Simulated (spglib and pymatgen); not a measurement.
La2Si3Rh in P6/mmm

Space group P6/mmm (No. 191); a = 8.2880 Å, b = 8.2880 Å, c = 4.3684 Å, α = 90.00°, β = 90.00°, γ = 120.00°

| atom | site | symmetry | x | y | z |
|---|---|---|---|---|---|
| La | 1b | 6/mmm | 0.0000 | 0.0000 | 0.5000 |
| La | 3g | mmm | 0.5000 | 0.5000 | 0.5000 |
| Si | 6l | mm2 | 0.1665 | 0.3331 | 0.0000 |
| Rh | 2c | -6m2 | 0.3333 | 0.6667 | 0.0000 |

Q: Do the factor-group analysis of the Γ-point phonons.

A: Point group 6/mmm, 12 atoms in the primitive cell, 36 modes. Γ = A1g + A2g + 2B1g + E1g + 3E2g + 4A2u + 2B1u + 2B2u + 6E1u + 2E2u. Acoustic: A2u + E1u. IR active: 3A2u + 5E1u. Raman active: A1g + E1g + 3E2g. Silent: A2g + 2B1g + 2B1u + 2B2u + 2E2u. (Labels as in phonopy's character tables, standard setting.)

Coordinates from mp-1211323 of the Materials Project (computed, not measured). Worked out with spglib and pymatgen to 0.01 Å.
